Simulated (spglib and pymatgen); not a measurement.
```
CELL_PARAMETERS angstrom
      7.56286     0.00000     0.00000
     -3.78143     6.54963     0.00000
      0.00000     0.00000     3.93558
ATOMIC_POSITIONS crystal
  Tb 0.59576 0.00000 0.00000
  Tb 0.40424 0.40424 0.00000
  Tb 0.00000 0.59576 0.00000
  Cd 0.25666 0.00000 0.50000
  Cd 0.74334 0.74334 0.50000
  Cd 0.00000 0.25666 0.50000
  Pd 0.33333 0.66667 0.50000
  Pd 0.66667 0.33333 0.50000
  Pd 0.00000 0.00000 0.00000
```

**Question.** Compute the reciprocal basis b1, b2, b3 (a_i·b_j = 2π δ_ij).

**Answer.** rows in 1/Å:
```
0.8308  0.4797  0.0000
0.0000  0.9593  0.0000
0.0000  0.0000  1.5965
```

Zone volume 1.272 Å⁻³.

**Question.** Reduce the Γ-centred 6×6×8 Monkhorst–Pack mesh by symmetry and time reversal: how many points are left?

**Answer.** 35 of 288.

Structure: Materials Project mp-1208303, relaxed with DFT. (spglib and pymatgen; tolerance 0.01 Å.)
